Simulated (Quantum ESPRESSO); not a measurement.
Field gradients of Tl2SnF6 from the PAW reconstruction of the field gradient on a scalar-relativistic PBE ground state (a modified build of Quantum ESPRESSO, JTH datasets). The input of pw.x:

```
&CONTROL
  calculation = 'scf'
  prefix = 'x'
  pseudo_dir = './pseudo'
  outdir = './out'
  tprnfor = .true.
/
&SYSTEM
  ibrav = 0
  nat = 9
  ntyp = 3
  ecutwfc = 45
  ecutrho = 180
  occupations = 'fixed'
  nbnd = 45
/
&ELECTRONS
  conv_thr = 1e-11
/
ATOMIC_SPECIES
Tl 204.380 Tl.GGA_PBE-JTH.UPF
Sn 118.710 Sn.GGA_PBE-JTH.UPF
F 18.998 F.GGA_PBE-JTH.UPF
CELL_PARAMETERS angstrom
    6.006419867585     0.000000000000     0.000000000000
   -3.003209933793     5.201712191124     0.000000000000
    0.000000000000     0.000000000000     4.807580000000
ATOMIC_POSITIONS crystal
Tl     0.666667000000     0.333333000000     0.305519805640
Tl     0.333333666667     0.666666333333     0.694480194360
Sn     0.000000333333    -0.000000333333     0.000000000000
F      0.841100333333     0.158899666667     0.771180000000
F      0.158900333333     0.841099666667     0.228820000000
F      0.841100333333     0.682199666667     0.771180000000
F      0.158900333333     0.317799666667     0.228820000000
F      0.317800333333     0.158899666667     0.771180000000
F      0.682200333333     0.841099666667     0.228820000000
K_POINTS automatic
5 5 5 0 0 0
```
The cell was made here from a computed Materials Project entry: Tl1 and its equivalents moved by 0.04 Å along (0.00, 0.00, -1.00), space group kept. The parent is Tl2SnF6 in P-3m1; whether this form has been observed was not checked. Stability against distortions was not tested.

Vzz is the sum of three terms, each taken along its main axis: the smooth valence density, the ions (nucleus and frozen core) with the augmentation charges of all other spheres, and the all-electron minus smooth density in the atom's own sphere. The split hangs on the datasets.  Cores are frozen. Against all-electron runs on small test molecules, this scheme's |Vzz| missed by −6 to +4 % (−29 % in KF) on F. Tl, Sn had no test against all-electron runs. Spin–orbit coupling is left out, a limit on Tl, Sn.

```json
[
 {"site": "Tl (atoms 1, 2)", "smooth valence density": "0.030", "ions and other spheres": "-0.031", "own sphere": "[?]", "Vzz (a.u.)": "[?]"},
 {"site": "Sn (atom 3)", "smooth valence density": "0.021", "ions and other spheres": "-0.021", "own sphere": "[?]", "Vzz (a.u.)": "[?]"},
 {"site": "F (atoms 4, 5, 6, 7, 8, 9)", "smooth valence density": "-0.111", "ions and other spheres": "0.323", "own sphere": "[?]", "Vzz (a.u.)": "[?]"}
]
```

### Question
Complete the blanks.

### Answer

- Tl (atoms 1, 2), own sphere: 0.082
- Tl (atoms 1, 2), Vzz (a.u.): 0.082
- Sn (atom 3), own sphere: 0.253
- Sn (atom 3), Vzz (a.u.): 0.253
- F (atoms 4, 5, 6, 7, 8, 9), own sphere: 0.972
- F (atoms 4, 5, 6, 7, 8, 9), Vzz (a.u.): 1.183
